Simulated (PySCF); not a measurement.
Constitutional and geometric isomers with formula C2H6N2O. Isolated molecules, 0 K electronic values unless said otherwise. One relaxed conformer stands for each flexible species; it need not be the lowest. Strings in code marks are SMILES.

Calculation: r2SCAN-D4/def2-TZVP (PySCF 2.14.0). Excitations are Tamm–Dancoff values on a coarser integration grid. The basis has no diffuse functions, so Rydberg states are missing or too high.

```csv
species,T1 excitation (TDA) (eV),LUMO (eV),S1 excitation (TDA) (eV),S1 oscillator strength
`[H]/N=C(\N)OC`,5.69,–,6.82,0.004
`C/N=C(/N)O`,?,–,?,0.007
`O/C(N)=N/C`,?,–,6.48,0.012
`NCNC=O`,5.25,-0.30,5.76,0.003
`NC/N=C/O`,4.80,-0.49,5.71,0.041
`NC/N=C\O`,?,-0.28,6.16,0.006
`OCN/C=N/[H]`,4.72,-0.45,6.18,0.007
`N(/[H])=C\OCN`,5.21,-0.08,6.05,0.000
"`C(/C(=N/[H])N)O` (N–C–C–O torsion -159°, C–C–O–H torsion 72°)",?,?,6.37,0.008
"`N/C=N/CO` (C–N–C–O torsion 116°, N–C–O–H torsion 46°)",4.64,-0.28,6.11,?
"`N/C=N\CO` (C–N–C–O torsion -52°, N–C–O–H torsion -61°)",4.58,-0.38,5.73,?
"`C(/NC)(=N\[H])O` (C–N–C–O torsion -171°, N–C–O–H torsion -2°)",?,–,?,?
```

**Question.** What belongs in the gaps?

**Answer.** 
- `C/N=C(/N)O`, T1 excitation (TDA) (eV): 5.20
- `C/N=C(/N)O`, S1 excitation (TDA) (eV): 6.30
- `O/C(N)=N/C`, T1 excitation (TDA) (eV): 5.33
- `NC/N=C\O`, T1 excitation (TDA) (eV): 4.86
- `C(/C(=N/[H])N)O` (N–C–C–O torsion -159°, C–C–O–H torsion 72°), T1 excitation (TDA) (eV): 4.88
- `C(/C(=N/[H])N)O` (N–C–C–O torsion -159°, C–C–O–H torsion 72°), LUMO (eV): -0.02
- `N/C=N/CO` (C–N–C–O torsion 116°, N–C–O–H torsion 46°), S1 oscillator strength: 0.004
- `N/C=N\CO` (C–N–C–O torsion -52°, N–C–O–H torsion -61°), S1 oscillator strength: 0.001
- `C(/NC)(=N\[H])O` (C–N–C–O torsion -171°, N–C–O–H torsion -2°), T1 excitation (TDA) (eV): 5.59
- `C(/NC)(=N\[H])O` (C–N–C–O torsion -171°, N–C–O–H torsion -2°), S1 excitation (TDA) (eV): 6.29
- `C(/NC)(=N\[H])O` (C–N–C–O torsion -171°, N–C–O–H torsion -2°), S1 oscillator strength: 0.003
